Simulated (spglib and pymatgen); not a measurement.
Space group Fm-3m (No. 225); a = b = c = 5.5369 Å, α = β = γ = 90.00°

```json
[
 {"atom": "Tb", "site": "4b", "symmetry": "m-3m", "x": "0.5000", "y": "0.5000", "z": "0.5000"},
 {"atom": "S", "site": "4a", "symmetry": "m-3m", "x": "0.0000", "y": "0.0000", "z": "0.0000"}
]
```

### Question
How many optical modes are there at Γ, of which symmetry, and which show in IR and Raman spectra?

### Answer
Point group m-3m, 2 atoms in the primitive cell, 6 modes. Γ = 2T1u. Acoustic: T1u. IR active: T1u. Raman active: none. Silent: none. (Labels as in phonopy's character tables, standard setting.)

Coordinates from mp-1610 of the Materials Project (computed, not measured). Analysis: spglib and pymatgen, 0.01 Å.
